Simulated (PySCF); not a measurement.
Calculation: B3LYP-D3(BJ)/def2-TZVP // BP86-D3(BJ)/def2-SVP in PySCF 2.14.0. All species are isolated molecules in the gas phase. B3LYP has the VWN-RPA correlation part, as in Gaussian. 

Reference species: [Mo(F)(CH3)5] (neutral, multiplicity 1).

```yaml
coordination_number: 6
charge on the central atom (Mulliken): 1.14 e
LUMO: -2.79 eV
```

Changed species: [Mo(F)2(CH3)4] (4 of 6 F replaced by CH3; the reference has 5 of 6 F replaced by CH3).

**Question.** What does the change do to the coordination number, charge on the central atom (Mulliken) and LUMO?

**Answer.** the coordination number stays essentially unchanged; the charge on the central atom (Mulliken) rises by 0.11 e, to 1.25 e; the LUMO falls by 0.42 eV, to -3.21 eV.
